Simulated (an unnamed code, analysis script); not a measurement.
```
Easy axis and orbital moments of VClO
1.0
     3.30000    0.00000    0.00000
     0.00000    3.78000    0.00000
     0.00000    0.00000    7.91000
V Cl O
2 2 2
Direct
  0.00000 0.50000 0.11480
  0.50000 0.00000 0.88520
  0.50000 0.50000 0.32790
  0.00000 0.00000 0.67210
  0.50000 0.50000 0.95420
  0.00000 0.00000 0.04580
# method: PBE with U = 3.2 eV on V d (ortho-atomic projectors), PAW set soft_1; spinors with self-consistent spin–orbit coupling, one run a direction (and 2 further levels or steps)
# program: the unnamed code and analysis script 1
# settings of one run: cutoff 420 eV, 5×5×2 k-mesh, Fermi-Dirac occupations, smearing width 0.01 eV, starting moments 1.53 1.53 0 0 0 0 μB
# notes: All of this holds for the ferromagnetic order, the only one run; whether the real compound orders so, or at all, is not tested, and the easy axis hangs on it.
# easy direction among those tried, spin–orbit part: [010]
# hardest less easiest direction, mesh 5x5x2: 0.305 meV a cell of 6 atoms
# orbital moment of V no. 1 along its axis, moments [010]: -0.0763 μB
```

Measured cost of this study's runs, whether or not they are used above (unnamed code, SCF, VClO, 6 atoms, cutoff 420 eV), on shared hosts:

| level | k-mesh | hardware | runs | wall time |
| --- | --- | --- | --- | --- |
| PBE+U, spin-polarised | 5×5×2 | 4 threads of Arm Neoverse V2 | 1 | 16 s |
| PBE+U, spin-orbit | 4×3×2 | 1 thread of Arm Neoverse V2 | 3 | 62 to 66 s each |
| PBE+U, spin-orbit | 5×5×2 | 1 thread of Arm Neoverse V2 | 3 | 88 to 95 s each |

[Logs and program files are shortened in this print: banners, set-up blocks, solver, clock and traceback lines can be left out without a mark of their own.]

[Logs are printed without paths, hosts, clocks, repeated set-up lines and the standing remarks that a program may print on its own settings, such as how far it seeks lower states.]

[Hosts, paths, dates, database ids (printed as entryN), source tags and the programs' standing remarks are cut or masked in the printed files.]
